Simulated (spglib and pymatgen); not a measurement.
Total pair distribution g(r) of the ideal crystal, all pairs weighted alike, broadened by a Gaussian of σ = 0.08 Å:

```
r (Å) | g(r)
      2.2 |  0.00
      2.3 |  0.01
      2.4 | # 0.29
      2.5 | ############## 2.94
      2.6 | ############################## 6.38
      2.7 | ############## 2.91
      2.8 | ## 0.42
      2.9 | ####### 1.57
      3.0 | ################# 3.58
      3.1 | ######## 1.72
      3.2 | # 0.17
      3.3 |  0.00
      3.4 |  0.00
      3.5 |  0.00
      3.6 |  0.00
      3.7 |  0.00
      3.8 |  0.00
      3.9 |  0.00
      4.0 |  0.03
      4.1 | ### 0.62
      4.2 | ############## 2.95
      4.3 | ############## 2.95
      4.4 | ### 0.62
      4.5 |  0.03
      4.6 |  0.00
      4.7 |  0.01
      4.8 | ## 0.36
      4.9 | ############## 2.98
      5.0 | ######################## 5.17
      5.1 | ############ 2.50
      5.2 | ######## 1.73
      5.3 | #### 0.81
      5.4 |  0.09
      5.5 |  0.00
      5.6 |  0.00
      5.7 |  0.00
      5.8 |  0.03
      5.9 | ## 0.33
      6.0 | #### 0.88
```

### Question
To which candidate does the pair distribution belong?
A) Li7Ge2, Cmmm (No. 65), a = 9.1136 Å, b = 13.0723 Å, c = 4.4576 Å, α = β = γ = 90.00°
B) Ce7Pt3, P6₃mc (No. 186), a = b = 9.9770 Å, c = 6.1765 Å, α = β = 90.00°, γ = 120.00°
C) Li3Pt, Fm-3m (No. 225), a = b = c = 6.0148 Å, α = β = γ = 90.00°
D) Ge3Pt2, Pnma (No. 62), a = 16.3836 Å, b = 3.4687 Å, c = 6.2048 Å, α = β = γ = 90.00°

### Answer
C, Li3Pt, Fm-3m (No. 225), a = b = c = 6.0148 Å, α = β = γ = 90.00°

Other candidates: Ge3Pt2, DFT-relaxed, Materials Project mp-542587; Li7Ge2, DFT-relaxed, Materials Project mp-29630; Ce7Pt3, DFT-relaxed, Materials Project mp-1182329.

Structure: Materials Project mp-867227, relaxed with DFT. Analysis: spglib and pymatgen, 0.01 Å.
